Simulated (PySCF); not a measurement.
Gas-phase reaction: 2 Zn + C₂H₆ ⇌ 2 ZnCH₃

Method: PySCF energies (xtb for GFN2) plus ideal-gas RRHO corrections (1 bar). † marks an energy on the PBE0/def2-TZVP geometry and frequencies; other levels use their own. MP2 and CCSD(T) freeze the core. 6-31G* has spherical d functions here. Open shells (unrestricted): ZnCH₃ (multiplicity 2); the rest are closed-shell singlets. GFN2 has no spin-polarisation term. B3LYP is the form with VWN-RPA correlation. Zn: all electrons, no relativistic terms. ZnCH₃: computed as isolated molecules; such fragments, hydroxides, amides, oligomers or adducts are transient or little studied in the gas. MP2 isn't extrapolated to the basis-set limit; its ΔH°(298 K) is 220.8 kJ in def2-SVP and 217.1 kJ in def2-TZVPP. CCSD(T) isn't extrapolated to the basis-set limit; its ΔH°(298 K) is 258.4 kJ in def2-SVP and 238.1 kJ in def2-TZVPP. The harmonic model lacks anharmonicity and excited electronic states, which grow with temperature; levels with a mode under 35 cm⁻¹ are left out. Internal rotation in C₂H₆ is treated as a harmonic vibration of one conformer, which makes the entropy rough.

| level | ΔE electronic, kJ | ΔH°(298 K), kJ | ΔS°(298 K), J/K | ΔG°(1200 K), kJ |
|---|---|---|---|---|
| B3LYP/def2-TZVP† | 276 | 258 | -41 | 302 |
| CCSD(T)/def2-SVP† | 276 | 258 | -41 | 303 |
| GFN2-xTB | 266 | 244 | -29 | 271 |
| HF/6-31G* | 183 | 164 | -42 | 211 |
| M06-2X/def2-TZVP† | 248 | 230 | -41 | 275 |
| MP2/def2-SVP† | 239 | 221 | -41 | 265 |
| MP2/def2-TZVPP† | 235 | 217 | -41 | 262 |
| PBE/def2-SVP | 228 | 210 | -40 | 254 |
| PBE0/def2-SVP† | 235 | 217 | -41 | 261 |
| PBE0/def2-TZVP | 242 | 224 | -41 | 269 |
| ωB97X-V/def2-TZVP† | 249 | 231 | -41 | 275 |
ΔH° is lowest at HF/6-31G* and highest at CCSD(T)/def2-SVP†. No reference value is set beside these.
